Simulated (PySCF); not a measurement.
Gas-phase reaction: 3 GeH4 + 4 F → Ge3H8 + 4 HF

Energies from PySCF, thermal terms from the rigid-rotor harmonic-oscillator model, ideal gas at 1 bar. † marks an energy on the PBE0/def2-TZVP geometry and frequencies. MP2 freezes the core. Open shells (unrestricted): F (multiplicity 2, electronic degeneracy 6); the rest are closed-shell singlets. Spin-orbit splitting is ignored; it lowers the true energy and changes the entropy of F. Ge: all electrons, no relativistic terms. MP2 isn't extrapolated to the basis-set limit; its ΔH°(298 K) is -1359.1 kJ in def2-SVP and -1517.5 kJ in def2-TZVPP. The harmonic model lacks anharmonicity and excited electronic states, which grow with temperature; levels with a mode under 35 cm⁻¹ are left out. Internal rotation in Ge3H8 is treated as a harmonic vibration of one conformer, which makes the entropy rough.

ΔH° and ΔS° at 298 K: HF/def2-TZVP† -836 kJ, -213 J/K; MP2/def2-TZVPP† -1517 kJ, -213 J/K; PBE0/def2-SVP† -1314 kJ, -213 J/K.

Task: With the heat capacities included, give log10 K (1 bar) at 500, 600, 1600, 1800, 2000 K from HF/def2-TZVP†, MP2/def2-TZVPP†, PBE0/def2-SVP†.

Result: 
| T (K) | HF/def2-TZVP† | MP2/def2-TZVPP† | PBE0/def2-SVP† |
|---|---|---|---|
| 500 | 76.4 | 147.5 | 126.3 |
| 600 | 61.9 | 121.2 | 103.5 |
| 1600 | 16.6 | 38.9 | 32.2 |
| 1800 | 13.6 | 33.4 | 27.5 |
| 2000 | 11.2 | 29.0 | 23.6 |
